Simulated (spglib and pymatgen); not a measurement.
Space group I4/mmm (No. 139); a = 3.1719 Å, b = 3.1719 Å, c = 10.1086 Å, α = 90.00°, β = 90.00°, γ = 90.00°

| atom | site | symmetry | x | y | z |
|---|---|---|---|---|---|
| Mg | 4e | 4mm | 0.0000 | 0.0000 | 0.3572 |
| Rh | 2a | 4/mmm | 0.0000 | 0.0000 | 0.0000 |

Decompose the zone-centre vibrations into irreducible representations and say which are IR or Raman active.

Point group 4/mmm, 3 atoms in the primitive cell, 9 modes. Γ = A1g + Eg + 2A2u + 2Eu. Acoustic: A2u + Eu. IR active: A2u + Eu. Raman active: A1g + Eg. Silent: none. (Labels as in phonopy's character tables, standard setting.)

The structure is the DFT-relaxed one (GGA, GGA+U or r2SCAN) of Materials Project entry mp-12693. Analysis: spglib and pymatgen, 0.01 Å.
